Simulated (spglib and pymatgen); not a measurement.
# Ti3V2Si3 in P6₃/mcm

```cif
data_Si6Ti6V4
_chemical_formula_sum 'Ti6 V4 Si6'
_space_group_name_H-M_alt 'P63/mcm'
_space_group_IT_number 193
_space_group_name_Hall '-P 6c 2'
_cell_length_a 7.31229
_cell_length_b 7.31229
_cell_length_c 4.92322
_cell_angle_alpha 90.000
_cell_angle_beta 90.000
_cell_angle_gamma 120.000
loop_
_atom_site_label
_atom_site_type_symbol
_atom_site_symmetry_multiplicity
_atom_site_Wyckoff_symbol
_atom_site_fract_x
_atom_site_fract_y
_atom_site_fract_z
_atom_site_occupancy
Ti1 Ti 6 g 0.24603 0.24603 0.25000 1
V1 V 4 d 0.33333 0.66667 0.00000 1
Si1 Si 6 g 0.60074 0.60074 0.25000 1
```

### Question
Describe the stacking of atomic layers parallel to (110) and the surface mesh of an ideal cut.

### Answer
Surface mesh 4.923 Å × 12.665 Å, angle 90.0°, area 62.35 Å². The stacking repeats (up to a lateral shift) every 3.656 Å. Layers (atoms within 0.1 Å grouped), per mesh:

| layer | height (Å) | atoms | gap to next (Å) |
|---|---|---|---|
| 1 | 0.00 | V4 | 0.74 |
| 2 | 0.74 | Si | 0.16 |
| 3 | 0.90 | Ti2 | 0.56 |
| 4 | 1.46 | Si2 | 0.37 |
| 5 | 1.83 | Ti2 | 0.37 |
| 6 | 2.20 | Si2 | 0.56 |
| 7 | 2.76 | Ti2 | 0.16 |
| 8 | 2.92 | Si | 0.74 |

Coordinates from mp-1217138 of the Materials Project (computed, not measured). Analysis: spglib and pymatgen, 0.01 Å.
